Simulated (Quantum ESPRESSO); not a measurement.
Output of a Quantum ESPRESSO run (abridged):

```
     G-vector sticks info
     --------------------
     sticks:   dense  smooth     PW     G-vecs:    dense   smooth      PW
     Sum        2831    1421    391               148007    52315    7627

     bravais-lattice index     =            0
     lattice parameter (alat)  =      10.5885  a.u.
     unit-cell volume          =    1531.9402 (a.u.)^3
     number of atoms/cell      =           30
     number of atomic types    =            3
     number of electrons       =       120.00
     number of Kohn-Sham states=           72
     kinetic-energy cutoff     =      40.0000  Ry
     charge density cutoff     =     320.0000  Ry
     scf convergence threshold =      1.0E-10
     mixing beta               =       0.7000
     number of iterations used =            8  plain     mixing
     Exchange-correlation= SLA  PZ   NOGX NOGC
                           (   1   1   0   0   0   0   0)

     crystal axes: (cart. coord. in units of alat)
               a(1) = (   0.750771  -0.660562   0.000000 )
               a(2) = (   0.750771   0.660562   0.000000 )
               a(3) = (  -0.102248   0.000000   1.301012 )

     reciprocal axes: (cart. coord. in units 2 pi/alat)
               b(1) = (  0.665982 -0.756931  0.052340 )
               b(2) = (  0.665982  0.756931  0.052340 )
               b(3) = ( -0.000000  0.000000  0.768633 )

     ./h_lda_v1.4.uspp.F.UPF
     Pseudo is Ultrasoft, Zval =  1.0
     Using radial grid of  615 points,  2 beta functions with:
     Q(r) pseudized with  8 coefficients,  rinner =    0.700

     ./pt_lda_v1.4.uspp.F.UPF
     Pseudo is Ultrasoft + core correction, Zval = 16.0
     Using radial grid of  985 points,  6 beta functions with:
     Q(r) pseudized with  8 coefficients,  rinner =    1.300   1.300   1.300
                                                       1.300   1.300

     ./o_lda_v1.2.uspp.F.UPF
     Pseudo is Ultrasoft + core correction, Zval =  6.0
   [... lines left out ...]
        k(    3) = (   0.2219940   0.2523103   0.0174467), wk =   0.1481481
        k(    4) = (   0.2219940   0.2523103   0.2736576), wk =   0.1481481
        k(    5) = (   0.2219940   0.2523103  -0.2387642), wk =   0.1481481
        k(    6) = (   0.4439879   0.0000000   0.0348935), wk =   0.1481481
        k(    7) = (   0.4439879   0.0000000   0.2911044), wk =   0.1481481
        k(    8) = (   0.4439879   0.0000000  -0.2213174), wk =   0.1481481
        k(    9) = (  -0.0000000  -0.5046206  -0.0000000), wk =   0.1481481
        k(   10) = (  -0.0000000  -0.5046206   0.2562109), wk =   0.1481481
        k(   11) = (  -0.2219940   0.2523103  -0.0174467), wk =   0.1481481
        k(   12) = (  -0.2219940   0.2523103  -0.2736576), wk =   0.1481481
        k(   13) = (  -0.2219940   0.2523103   0.2387642), wk =   0.1481481
        k(   14) = (   0.0000000  -0.5046206  -0.2562109), wk =   0.1481481

     Dense  grid:   148007 G-vectors     FFT dimensions: (  64,  64,  80)

     Smooth grid:    52315 G-vectors     FFT dimensions: (  45,  45,  60)

     Initial potential from superposition of free atoms

     starting charge     118.9998, renormalised to     120.0000

     negative rho (up, down):  3.620E-01 0.000E+00
     Self-consistent Calculation

     iteration #  1     ecut=    40.00 Ry     beta= 0.70
     Davidson diagonalization with overlap
     ethr =  1.00E-02,  avg # of iterations =  3.3

     negative rho (up, down):  3.321E-01 0.000E+00

     total energy              =    -823.82711664 Ry
     estimated scf accuracy    <       6.98629030 Ry

     iteration #  2     ecut=    40.00 Ry     beta= 0.70
     Davidson diagonalization with overlap
     ethr =  5.82E-03,  avg # of iterations =  2.2

     negative rho (up, down):  3.475E-01 0.000E+00

     total energy              =    -823.52031668 Ry
     estimated scf accuracy    <      22.36235685 Ry

     iteration #  3     ecut=    40.00 Ry     beta= 0.70
     Davidson diagonalization with overlap
     ethr =  5.82E-03,  avg # of iterations =  2.0

     negative rho (up, down):  3.469E-01 0.000E+00

     total energy              =    -827.45890220 Ry
     estimated scf accuracy    <       1.82219318 Ry

   [... 11 blocks of this kind left out ...]

     iteration # 15     ecut=    40.00 Ry     beta= 0.70
     Davidson diagonalization with overlap
     ethr =  3.38E-12,  avg # of iterations =  2.0

     negative rho (up, down):  3.456E-01 0.000E+00

     total energy              =    -827.59162944 Ry
     estimated scf accuracy    <          1.1E-09 Ry

     iteration # 16     ecut=    40.00 Ry     beta= 0.70
     Davidson diagonalization with overlap
     ethr =  9.27E-13,  avg # of iterations =  2.0

     negative rho (up, down):  3.456E-01 0.000E+00
     End of self-consistent calculation

          k = 0.0000 0.0000 0.0000 (  6525 PWs)   bands (ev):

   -49.5742 -49.5284 -49.5235 -49.4121 -49.3346 -49.2246 -16.7864 -16.3889
   -16.1309 -15.9394 -15.4393 -15.2185 -14.8146 -14.4283 -14.1250 -13.5994
   -13.2121 -12.4904  -5.0610  -4.8313  -4.6596  -4.4085  -3.9752  -3.8245
    -3.4667  -3.3410  -3.0853  -2.9267  -2.5673  -2.1927  -2.0550  -1.9523
    -1.5019  -1.3243  -1.1672  -0.9902  -0.7919  -0.5284  -0.2155  -0.0284
     0.1622   0.2920   0.3962   0.8258   0.9058   0.9984   1.4186   1.5143
     1.7959   1.9893   2.0104   2.3359   2.4175   2.5097   2.9408   3.0156
     3.1764   3.2679   3.8560   4.2704   5.5719   6.3587   6.8682   7.1212
     7.6279  10.6467  11.3340  11.4147  11.8417  12.2178  12.8821  12.9798

          k = 0.0000 0.0000 0.2562 (  6551 PWs)   bands (ev):

   -49.5742 -49.5284 -49.5235 -49.4121 -49.3346 -49.2246 -16.6741 -16.4010
   -16.2333 -16.0448 -15.3775 -15.1925 -14.7999 -14.4237 -14.0426 -13.8109
   -12.9753 -12.5967  -4.9223  -4.8032  -4.6169  -4.5270  -3.8915  -3.8119
    -3.5089  -3.3468  -3.1353  -2.9661  -2.5939  -2.3221  -2.0956  -1.9706
    -1.7916  -1.5478  -0.8454  -0.6595  -0.5305  -0.4722  -0.3295  -0.1565
     0.1251   0.3011   0.5240   0.5960   0.8484   1.0385   1.3923   1.5110
     1.8117   1.9632   2.2500   2.3317   2.4405   2.5045   2.8554   2.9778
     3.0828   3.2838   3.8788   4.2399   5.7446   6.1908   6.9229   7.0746
     8.2248   9.5817  11.5770  11.9364  12.0516  12.3911  12.8855  12.9505

   [... 12 blocks of this kind left out ...]

     the Fermi energy is     4.9826 ev

!    total energy              =    -827.59162944 Ry
     estimated scf accuracy    <          8.1E-11 Ry
     smearing contrib. (-TS)   =      -0.00000012 Ry
     internal energy E=F+TS    =    -827.59162933 Ry

     The total energy is F=E-TS. E is the sum of the following terms:
     one-electron contribution =    -402.29712028 Ry
     hartree contribution      =     255.41829073 Ry
     xc contribution           =    -210.25659250 Ry
     ewald contribution        =    -470.45620727 Ry

     convergence has been achieved in  16 iterations

     negative rho (up, down):  3.456E-01 0.000E+00

     Forces acting on atoms (cartesian axes, Ry/au):

     atom    1 type  1   force =    -0.00362730   -0.00018547   -0.01891786
     atom    2 type  1   force =     0.01667410   -0.02599066   -0.00650709
     atom    3 type  1   force =    -0.01275347   -0.00129128   -0.01732369
     atom    4 type  1   force =    -0.00654674   -0.09190572   -0.06097629
     atom    5 type  1   force =     0.01386485   -0.00382761   -0.00572209
     atom    6 type  1   force =    -0.02179357    0.00215197    0.03018618
   [... 19 lines left out ...]
     atom   26 type  3   force =     0.02615582    0.03406527   -0.00683851
     atom   27 type  3   force =    -0.01871912   -0.02505364   -0.00711317
     atom   28 type  3   force =     0.11843435   -0.08694538    0.02839918
     atom   29 type  3   force =     0.06131778   -0.02717744    0.05946060
     atom   30 type  3   force =     0.04204925    0.00123694   -0.01950271

     Total force =     0.499506     Total SCF correction =     0.000030

     negative rho (up, down):  3.456E-01 0.000E+00
          total   stress  (Ry/bohr**3)                   (kbar)     P=      -53.27
  -0.00044934   0.00000357   0.00006818          -66.10        0.52       10.03
   0.00000357  -0.00046651   0.00011600            0.52      -68.63       17.06
   0.00006818   0.00011600  -0.00017057           10.03       17.06      -25.09

   JOB DONE.
```

### Question
What input produced this log?

### Answer
Other spellings and defaults could give the same log, and not every line can be read from it. The input that was run (DFT, LDA (PZ), plane waves, GBRV 1.5 ultrasoft (LDA) pseudopotentials):

```fortran
&CONTROL
    calculation = 'scf',
    prefix = 'scf',
    outdir = './tmp/',
    pseudo_dir = './',
    tprnfor = .true.,
    tstress = .true.,
/
&SYSTEM
    ibrav = 0,
    nat = 30,
    ntyp = 3,
    ecutwfc = 40,
    ecutrho = 320,
    occupations = 'smearing',
    smearing = 'fd',
    degauss = 0.0036749,
/
&ELECTRONS
    conv_thr = 1.0d-10,
    mixing_beta = 0.7,
/
ATOMIC_SPECIES
H      1.0080  h_lda_v1.4.uspp.F.UPF
Pt   195.0840  pt_lda_v1.4.uspp.F.UPF
O     15.9990  o_lda_v1.2.uspp.F.UPF
ATOMIC_POSITIONS {alat}
H     1.09947839    0.15204758    0.19493317
H     1.04821692   -0.15576390    0.84757132
H     0.45870718   -0.21357367    0.20786783
H     0.40075824    0.21465369    0.86666236
H     0.34708032    0.15347175    0.46796346
H     0.30515803   -0.16022336    1.09191951
H     0.83943387   -0.41542303    0.33390722
H     0.78107220    0.41222458    0.97373692
H     0.93642150    0.09471143    1.17787604
H     0.98542630   -0.08932454    0.53246761
H     0.63070917    0.01566458    0.63878498
H     0.58031301   -0.02164663    1.29911731
H     0.72424865    0.61141055    0.02705454
H     0.67915310   -0.61773676    0.68149068
H     0.73740592    0.44920352    0.36948729
H     0.69126208   -0.46749317    1.02796698
Pt    0.34162022   -0.32512812    0.63340660
Pt    0.27445125    0.33168552    1.29534178
O     0.43567075   -0.37114223    0.30344144
O     0.39417002    0.35970988    0.95785677
O     1.01204545   -0.37622922    0.33659772
O     0.95013826    0.37395821    0.99250011
O     1.00905951    0.00895855    0.02229023
O     0.94806219   -0.00450239    0.67240442
O     0.43629130    0.02371419    0.63257135
O     0.39476608   -0.02228275    1.29601050
O     0.70138826    0.44514437    0.09609532
O     0.63805115   -0.43436796    0.73866754
O     0.74926068    0.47683683    0.54723670
O     0.68852305   -0.44856080    1.21227349
K_POINTS {automatic}
3 3 3  0 0 0
CELL_PARAMETERS {angstrom}
   4.20673500    -3.70127500     0.00000000
   4.20673500     3.70127500     0.00000000
  -0.57291700     0.00000000     7.28985200
```

The starting cell comes from a database of computed structures (which also holds hypothetical and non-ambient phases and stackings), without a prior relaxation at this level. Its atoms were displaced at random from the sites of space group no. 9. With a pressure of about -5 GPa the cell is away from its equilibrium volume at this level. Forces in this geometry exceed 1 eV/Å.
